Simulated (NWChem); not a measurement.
```
          SMILES  formula       geometry optimised at
-  -------------  -------  --------------------------
A         B(CC)O   C2H7BO               PBE0/def2-SVP
B           CBOC   C2H7BO               PBE0/def2-SVP
C         OB(C)C   C2H7BO               PBE0/def2-SVP
D  O1C=C[SiH2]C1  C3H6OSi  B3LYP/6-31G* (spherical d)
```

Rank by dipole moment, lowest first, as NWChem gives it at TPSSh/def2-SVP. Flexible species stand in one conformer each, which need not be the lowest.

D (0.25 D), B (1.14 D), C (1.43 D), A (1.93 D)
